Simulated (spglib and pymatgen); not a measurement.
K3BiO3 structure problem

Given:

```xyz
28
Lattice="-5.3500 5.3500 5.3500 5.3500 -5.3500 5.3500 5.3500 5.3500 -5.3500" Properties=species:S:1:pos:R:3 pbc="T T T"
K      1.3029     6.4719     1.3029
K      1.1219     4.0471     4.0471
K     -1.3029     4.2281     1.3029
K      4.2281     1.3029    -1.3029
K      1.3029     4.2281    -1.3029
K      6.4719     1.3029     1.3029
K      4.0471     1.1219     4.0471
K      4.2281    -1.3029     1.3029
K      1.3029     1.3029     6.4719
K      1.3029    -1.3029     4.2281
K     -1.3029     1.3029     4.2281
K      4.0471     4.0471     1.1219
Bi     1.5761     1.5761     1.5761
Bi    -3.7739     3.7739     3.7739
Bi     3.7739     3.7739    -3.7739
Bi     3.7739    -3.7739     3.7739
O      1.4049     1.4049     3.6534
O      1.4049    -1.4049     7.0466
O      3.9451     3.9451    -1.6966
O     -1.4049     1.4049     7.0466
O      3.6534     1.4049     1.4049
O      7.0466     1.4049    -1.4049
O     -1.6966     3.9451     3.9451
O      7.0466    -1.4049     1.4049
O      1.4049     3.6534     1.4049
O     -1.4049     7.0466     1.4049
O      3.9451    -1.6966     3.9451
O      1.4049     7.0466    -1.4049
```

Question: What is the symmetry of this crystal? Give space group, standard cell and sites.

Answer: Cubic, point group -43m, Pearson symbol cI56; the primitive cell holds 28 atoms. Sites, in one of the equivalent choices of origin:

Space group I-43m (No. 217); a = b = c = 10.7000 Å, α = β = γ = 90.00°

| atom | site | symmetry | x | y | z |
|---|---|---|---|---|---|
| K | 24g | ..m | 0.1218 | 0.1218 | 0.6049 |
| Bi | 8c | .3m | 0.1473 | 0.1473 | 0.1473 |
| O | 24g | ..m | 0.1313 | 0.1313 | 0.3414 |

Structure: Materials Project mp-29524, relaxed with DFT. Worked out with spglib and pymatgen to 0.01 Å.
